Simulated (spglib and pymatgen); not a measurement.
# La2Ge5Rh3 structure problem

La$_{2}$Ge$_{5}$Rh$_{3}$: orthorhombic, a = 10.1691 Å, b = 12.1650 Å, c = 6.0967 Å, α = 90.00°, β = 90.00°, γ = 90.00°.

Compute d for (223) and (2 -1 1) and their interplanar angle.

d(223) = 1.802 Å, d(2 -1 1) = 3.718 Å, angle between normals 44.8°; both lie in the zone [5 4 -6].

Compute d for (031) and (-2 1 1) and their interplanar angle.

d(031) = 3.376 Å, d(-2 1 1) = 3.718 Å, angle between normals 53.7°; both lie in the zone [1 -1 3].

Give the spacings of the planes (211) and (-1 0 1) and the angle between them.

d(211) = 3.718 Å, d(-1 0 1) = 5.229 Å, angle between normals 81.5°; both lie in the zone [1 -3 1].

Structure: Materials Project mp-18055, relaxed with DFT. (spglib and pymatgen; tolerance 0.01 Å.)
